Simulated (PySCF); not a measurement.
Gas-phase reaction: AlCl2NH2 + Al2H6 → AlH3.NH3 + 2 HCl + 2 Al

Energies from PySCF, thermal terms from the rigid-rotor harmonic-oscillator model, ideal gas at 1 bar. † marks an energy on the PBE0/def2-TZVP geometry and frequencies. CCSD(T) freezes the core. Open shells (unrestricted): Al (multiplicity 2, electronic degeneracy 6); the rest are closed-shell singlets. Spin-orbit splitting is ignored; it lowers the true energy and changes the entropy of Al. Adducts (AlH3.NH3) have no counterpoise correction, and HF, PBE, BLYP, B3LYP and PBE0 lack dispersion. AlCl2NH2, Al2H6, AlH3.NH3: computed as isolated molecules; such fragments, hydroxides, amides, oligomers or adducts are transient or little studied in the gas. CCSD(T) isn't extrapolated to the basis-set limit; its ΔH°(298 K) is 775.6 kJ in def2-SVP and 802.7 kJ in def2-TZVPP. The harmonic model lacks anharmonicity and excited electronic states, which grow with temperature; levels with a mode under 35 cm⁻¹ are left out.

ΔH° and ΔS° at 298 K: BLYP/def2-TZVP† 765 kJ, 375 J/K; CCSD(T)/def2-TZVPP† 803 kJ, 375 J/K; HF/def2-TZVP† 719 kJ, 375 J/K.

**Question.** With the heat capacities included, give log10 K (1 bar) at 500, 800, 1200, 1400, 2500 K from BLYP/def2-TZVP†, CCSD(T)/def2-TZVPP†, HF/def2-TZVP†.

**Answer.** 
```csv
T (K),BLYP/def2-TZVP†,CCSD(T)/def2-TZVPP†,HF/def2-TZVP†
500,-60.4,-64.3,-55.6
800,-30.5,-32.9,-27.5
1200,-14.0,-15.6,-12.0
1400,-9.4,-10.8,-7.6
2500,2.7,1.9,3.7
```
